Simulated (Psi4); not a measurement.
H4Al2Cl2, singlet, geometry from GFN2-xTB (such geometries of metal compounds can be far from the true shape); MP2/cc-pVDZ in Psi4.

Psi4 was given this input:
```
memory 2 GB

molecule {
0 1
Al    1.55620752   -0.01473727    0.00364963
Al   -1.55620752    0.01473727   -0.00364963
Cl    0.01456879    1.54563243    0.02913942
H     2.25190098   -0.04718921    1.37716227
H     2.25882487    0.00447267   -1.36658368
Cl   -0.01456879   -1.54563243   -0.02913942
H    -2.25882487   -0.00447267    1.36658368
H    -2.25190098    0.04718921   -1.37716227
}

set {
  basis cc-pvdz
}

energy('mp2')
print_variables()
```

What the program printed (banner, timings and long lists left out):

```
    SCF Algorithm Type (re)set to DF.

   => Loading Basis Set <=

    Name: CC-PVDZ
    Role: ORBITAL
    Keyword: BASIS

         ---------------------------------------------------------
                                   SCF
               by Justin Turney, Rob Parrish, Andy Simmonett
                          and Daniel G. A. Smith
                              RHF Reference
         ---------------------------------------------------------

  ==> Geometry <==

    Molecular point group: ci
    Full point group: Ci

    Geometry (in Angstrom), charge = 0, multiplicity = 1:

       Center              X                  Y                   Z               Mass
    ------------   -----------------  -----------------  -----------------  -----------------
         AL           1.556207520000    -0.014737270000     0.003649630000    26.981538530000
         AL          -1.556207520000     0.014737270000    -0.003649630000    26.981538530000
         CL           0.014568790000     1.545632430000     0.029139420000    34.968852682000
         H            2.251900980000    -0.047189210000     1.377162270000     1.007825032230
         H            2.258824870000     0.004472670000    -1.366583680000     1.007825032230
         CL          -0.014568790000    -1.545632430000    -0.029139420000    34.968852682000
         H           -2.258824870000    -0.004472670000     1.366583680000     1.007825032230
         H           -2.251900980000     0.047189210000    -1.377162270000     1.007825032230

  Running in ci symmetry.

  Rotational constants: A =      0.10616  B =      0.09647  C =      0.05295 [cm^-1]
  Rotational constants: A =   3182.55080  B =   2892.11462  C =   1587.43991 [MHz]
  Nuclear repulsion =  340.448349823486240

  Charge       = 0
  Multiplicity = 1
  Electrons    = 64
  Nalpha       = 32
  Nbeta        = 32

  ==> Algorithm <==

  SCF Algorithm Type is DF.
  DIIS enabled.
  MOM disabled.
  Fractional occupation disabled.
  Guess Type is SAD.
  Energy threshold   = 1.00e-08
  Density threshold  = 1.00e-08
  Integral threshold = 1.00e-12

  ==> Primary Basis <==

  Basis Set: CC-PVDZ
    Blend: CC-PVDZ
    Number of shells: 44
    Number of basis functions: 92
    Number of Cartesian functions: 96
    Spherical Harmonics?: true
    Max angular momentum: 2

   => Loading Basis Set <=

    Name: (CC-PVDZ AUX)
    Role: JKFIT
    Keyword: DF_BASIS_SCF

  ==> Integral Setup <==

  SCF_SUBTYPE=INCORE selected. In-core MEM_DF algorithm will be used.
  Using in-core AOs.

  ==> MemDFJK: Density-Fitted J/K Matrices <==

    J tasked:                   Yes
    K tasked:                   Yes
    wK tasked:                   No
    Algorithm:                 Core
    Schwarz Cutoff:           1E-12
    Mask sparsity (%):       0.4253
    Fitting Condition:        1E-10

   => Auxiliary Basis Set <=

  Basis Set: (CC-PVDZ AUX)
    Blend: CC-PVDZ-JKFIT
    Number of shells: 180
    Number of basis functions: 540
    Number of Cartesian functions: 620
    Spherical Harmonics?: true
    Max angular momentum: 3

  Minimum eigenvalue in the overlap matrix is 1.1343458791E-02.
  Reciprocal condition number of the overlap matrix is 2.6996682470E-03.
    Using symmetric orthogonalization.

  ==> Pre-Iterations <==

  SCF Guess: Superposition of Atomic Densities via on-the-fly atomic UHF (no occupation information).

   -------------------------
    Irrep   Nso     Nmo
   -------------------------
     Ag        46      46
     Au        46      46
   -------------------------
    Total      92      92
   -------------------------

  ==> Iterations <==

                           Total Energy        Delta E     RMS |[F,P]|

   @DF-RHF iter SAD: -1405.03221213483585   -1.40503e+03   0.00000e+00
   @DF-RHF iter   1: -1405.28160473414709   -2.49393e-01   2.02084e-03 ADIIS/DIIS
   @DF-RHF iter   2: -1405.29753710390787   -1.59324e-02   4.58461e-04 ADIIS/DIIS
   @DF-RHF iter   3: -1405.29861884455295   -1.08174e-03   1.30443e-04 ADIIS/DIIS
   @DF-RHF iter   4: -1405.29868804948592   -6.92049e-05   2.43028e-05 DIIS
   @DF-RHF iter   5: -1405.29869112304823   -3.07356e-06   4.81077e-06 DIIS
   @DF-RHF iter   6: -1405.29869124129027   -1.18242e-07   1.31898e-06 DIIS
   @DF-RHF iter   7: -1405.29869124888273   -7.59246e-09   2.89692e-07 DIIS
   @DF-RHF iter   8: -1405.29869124946003   -5.77302e-10   4.52571e-08 DIIS
   @DF-RHF iter   9: -1405.29869124947572   -1.56888e-11   5.68188e-09 DIIS
  Energy and wave function converged.

  ==> Post-Iterations <==

    Orbital Energies [Eh]
    ---------------------

    Doubly Occupied:

[...]
    Virtual:

[...]
    Final Occupation by Irrep:
             Ag    Au
    DOCC [    16,   16 ]
    NA   [    16,   16 ]
    NB   [    16,   16 ]

  @DF-RHF Final Energy: -1405.29869124947572

   => Energetics <=

    Nuclear Repulsion Energy =            340.4483498234862395
    One-Electron Energy =               -2624.9889053734009394
    Two-Electron Energy =                 879.2418643004389196
    Total Energy =                      -1405.2986912494757235

Computation Completed

Properties will be evaluated at   0.000000,   0.000000,   0.000000 [a0]

Properties computed using the SCF density matrix

 Multipole Moments:

 ------------------------------------------------------------------------------------
     Multipole            Electronic (a.u.)      Nuclear  (a.u.)        Total (a.u.)
 ------------------------------------------------------------------------------------

 L = 1.  Multiply by 2.5417464519 to convert [e a0] to [Debye]
 Dipole X            :          0.0000000            0.0000000            0.0000000
 Dipole Y            :          0.0000000           -0.0000000           -0.0000000
 Dipole Z            :          0.0000000            0.0000000            0.0000000
 Magnitude           :                                                    0.0000000

 ------------------------------------------------------------------------------------

  //>>>>>>>>>>>>>>>>>>>>>>>>>>>>>>>>>>>//
  //               DFMP2               //
  //<<<<<<<<<<<<<<<<<<<<<<<<<<<<<<<<<<<//

   => Loading Basis Set <=

    Name: (CC-PVDZ AUX)
    Role: RIFIT
    Keyword: DF_BASIS_MP2

	 --------------------------------------------------------
	                          DF-MP2
	      2nd-Order Density-Fitted Moller-Plesset Theory

	        Rob Parrish, Justin Turney, Andy Simmonett,
	           Ed Hohenstein, and C. David Sherrill
	 --------------------------------------------------------

   => Auxiliary Basis Set <=

  Basis Set: (CC-PVDZ AUX)
    Blend: CC-PVDZ-RI
    Number of shells: 120
    Number of basis functions: 360
    Number of Cartesian functions: 420
    Spherical Harmonics?: true
    Max angular momentum: 3

	 --------------------------------------------------------
	                 NBF =    92, NAUX =   360
	 --------------------------------------------------------
	   CLASS    FOCC     OCC    AOCC    AVIR     VIR    FVIR
	   PAIRS       0      32      32      60      60       0
	 --------------------------------------------------------

	-----------------------------------------------------------
	 ==================> DF-MP2 Energies <====================
	-----------------------------------------------------------
	 Reference Energy          =   -1405.2986912494757235 [Eh]
	 Singles Energy            =      -0.0000000000000000 [Eh]
	 Same-Spin Energy          =      -0.1034440514459868 [Eh]
	 Opposite-Spin Energy      =      -0.3403874187989017 [Eh]
	 Correlation Energy        =      -0.4438314702448886 [Eh]
	 Total Energy              =   -1405.7425227197206823 [Eh]
	-----------------------------------------------------------
	 ================> DF-SCS-MP2 Energies <==================
	-----------------------------------------------------------
	 SCS Same-Spin Scale       =       0.3333333333333333 [-]
	 SCS Opposite-Spin Scale   =       1.2000000000000000 [-]
	 SCS Same-Spin Energy      =      -0.0344813504819956 [Eh]
	 SCS Opposite-Spin Energy  =      -0.4084649025586821 [Eh]
	 SCS Correlation Energy    =      -0.4429462530406777 [Eh]
	 SCS Total Energy          =   -1405.7416375025163688 [Eh]
	-----------------------------------------------------------

  Variable Map:
  ----------------------------------------------------------------------------
[...]
  Array Variable Map:
  ----------------------------------------------------------------------------
[...]
[...]
```
